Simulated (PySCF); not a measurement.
Ligand exchange on a metal centre used in film growth or etching (Zr OCH3-SH). Isolated molecules, 0 K electronic values unless said otherwise. One relaxed conformer stands for each flexible species; it need not be the lowest.

These are PySCF with PBE-D3(BJ)/def2-TZVP // PBE-D3(BJ)/def2-SVP values and carry that method's errors. 

```csv
species,mean distance from the central atom to its bonded neighbours (Å),HOMO (eV),charge on the central atom (Mulliken) (e),LUMO (eV)
0 of 4 OCH3 replaced by SH ([Zr(OCH3)4]),1.945,-6.02,1.51,-0.54
1 of 4 OCH3 replaced by SH ([Zr(OCH3)3(SH)]),2.073,-5.62,1.39,-1.29
3 of 4 OCH3 replaced by SH ([Zr(OCH3)(SH)3]),2.319,-6.28,1.08,-2.63
```
